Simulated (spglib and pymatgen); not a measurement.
# KCrCl$_{3}$: a form to analyse

This cell was written in a non-standard basis with a shifted origin.

```
CELL_PARAMETERS angstrom
     -4.51855     4.66675     2.70016
     -2.15520    -0.63702     6.67148
     -2.38911     8.27999     0.01881
ATOMIC_POSITIONS crystal
  Cl 0.42569 0.04446 0.44976
  Cl 0.92633 0.54414 0.44944
  Cl 0.42569 0.54446 0.44976
  Cr 0.92627 0.04417 0.94947
  K  0.90289 0.05586 0.46116
```

Problem. Reduce this cell to its standard setting and name the space group.

Solution. Tetragonal, point group 4mm, Pearson symbol tP5; the primitive cell holds 5 atoms. Sites, in one of the equivalent choices of origin:

Space group P4mm (No. 99); a = 4.978 Å, b = 4.978 Å, c = 4.971 Å, α = 90.00°, β = 90.00°, γ = 90.00°

```json
[
 {"atom": "K", "site": "1a", "symmetry": "4mm", "x": "0.0000", "y": "0.0000", "z": "0.9968"},
 {"atom": "Cr", "site": "1b", "symmetry": "4mm", "x": "0.5000", "y": "0.5000", "z": "0.4851"},
 {"atom": "Cl", "site": "2c", "symmetry": "2mm.", "x": "0.0000", "y": "0.5000", "z": "0.4854"},
 {"atom": "Cl", "site": "1b", "symmetry": "4mm", "x": "0.5000", "y": "0.5000", "z": "0.9850"}
]
```

Structure: Materials Project mp-998420, relaxed with DFT. (spglib and pymatgen; tolerance 0.01 Å.)
